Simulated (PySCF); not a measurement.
Gas-phase reaction: 4 HSiNH2 + SiH4 ⇌ Si(NH2)4 + 4 SiH2

Computed with PySCF (xtb for GFN2) and rigid-rotor harmonic-oscillator thermochemistry at 1 bar. † marks an energy on the PBE0/def2-TZVP geometry and frequencies; other levels use their own. All species are closed-shell singlets. HSiNH2, Si(NH2)4: computed as isolated molecules; such fragments, hydroxides, amides, oligomers or adducts are transient or little studied in the gas.

ωB97M-V/def2-TZVP† gives ΔH°(298 K) = 239 kJ.

Q: What do GFN2-xTB, r2SCAN/def2-TZVP†, BLYP/def2-TZVP† give?

A: GFN2-xTB: 159 kJ; r2SCAN/def2-TZVP†: 265 kJ; BLYP/def2-TZVP†: 280 kJ. For scale, ΔH°(298 K) is 239 kJ at this level, 239 kJ at ωB97X-V/def2-TZVP†, and runs from 159 to 314 kJ over the 18 levels computed.
